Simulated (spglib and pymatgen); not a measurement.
```cif
data_Au3Cd3Ho3
_chemical_formula_sum 'Ho3 Cd3 Au3'
_space_group_name_H-M_alt 'P-62m'
_space_group_IT_number 189
_space_group_name_Hall 'P -6 -2'
_cell_length_a 7.66524
_cell_length_b 7.66524
_cell_length_c 3.93632
_cell_angle_alpha 90.000
_cell_angle_beta 90.000
_cell_angle_gamma 120.000
loop_
_atom_site_label
_atom_site_type_symbol
_atom_site_symmetry_multiplicity
_atom_site_Wyckoff_symbol
_atom_site_fract_x
_atom_site_fract_y
_atom_site_fract_z
_atom_site_occupancy
Ho1 Ho 3 f 0.00000 0.59426 0.00000 1
Cd1 Cd 3 g 0.74038 0.74038 0.50000 1
Au1 Au 2 d 0.33333 0.66667 0.50000 1
Au2 Au 1 a 0.00000 0.00000 0.00000 1
```

### Question
Do the factor-group analysis of the Γ-point phonons.

### Answer
Point group -6m2, 9 atoms in the primitive cell, 27 modes. Γ = 2A1' + 2A2' + 7E' + A1'' + 4A2'' + 2E''. Acoustic: E' + A2''. IR active: 6E' + 3A2''. Raman active: 2A1' + 6E' + 2E''. Silent: 2A2' + A1''. (Labels as in phonopy's character tables, standard setting.)

### Question
Which tensor components does the point group allow?

### Answer
| Item | Value |
|---|---|
| Point group | -6m2 |
| Centre of inversion | no |
| Chiral (Sohncke) group | no |
| Spontaneous polarisation | forbidden |
| Dielectric tensor | 2 independent; non-zero ε11, ε22, ε33 |
| Piezoelectric tensor | 1 independent; non-zero d11, d12, d26 |
| Elastic tensor | 5 independent; non-zero C11, C12, C13, C22, C23, C33, C44, C55, C66 |

(Cartesian frame: a along x, b in the xy plane; Voigt indices.)

Coordinates from mp-1205778 of the Materials Project (computed, not measured). Worked out with spglib and pymatgen to 0.01 Å.
